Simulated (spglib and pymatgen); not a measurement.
```
TbIn5Co
1.0
    4.54719     0.00000     0.00000
    0.00000     4.54719     0.00000
    0.00000     0.00000     7.46317
Tb In Co
1 5 1
Direct
  0.00000   0.00000   0.00000
  0.00000   0.50000   0.30786
  0.00000   0.50000   0.69214
  0.50000   0.00000   0.30786
  0.50000   0.00000   0.69214
  0.50000   0.50000   0.00000
  0.00000   0.00000   0.50000
```

**Question.** Give the reciprocal lattice vectors (with 2π) and the volume of the Brillouin zone.

**Answer.** rows in 1/Å:
```
1.3818  0.0000  0.0000
0.0000  1.3818  0.0000
0.0000  0.0000  0.8419
```

Zone volume 1.607 Å⁻³.

**Question.** Reduce the Γ-centred 5×5×3 Monkhorst–Pack mesh by symmetry and time reversal: how many points are left?

**Answer.** 12 of 75.

Structure: Materials Project mp-1206209, relaxed with DFT. (spglib and pymatgen; tolerance 0.01 Å.)
